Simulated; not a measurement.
SiNi: a form to analyse

An unreduced description of a crystal follows.

```xyz
2
Lattice="-1.4892 2.7533 -2.5090 1.6103 0.0754 2.3340 4.0636 2.7050 0.5565" Properties=species:S:1:pos:R:3 pbc="T T T"
Ni     3.0027     2.1299     0.3935
Si     0.9709     0.7774     0.1152
```

**Question.** Determine the space group and list the independent atoms.

**Answer.** Cubic, point group m-3m, Pearson symbol cP2, CsCl type structure; the primitive cell holds 2 atoms. Sites, in one of the equivalent choices of origin:

Space group Pm-3m (No. 221); a = 2.8366 Å, b = 2.8366 Å, c = 2.8366 Å, α = 90.00°, β = 90.00°, γ = 90.00°

```tsv
atom	site	symmetry	x	y	z
Ni	1a	m-3m	0.0000	0.0000	0.0000
Si	1b	m-3m	0.5000	0.5000	0.5000
```

Cell and atoms are relaxed ones (PBE, not spin-polarised, no dispersion term). These elements were put into this structure type; it need not be a real phase. By spglib and pymatgen, symprec 0.01 Å.
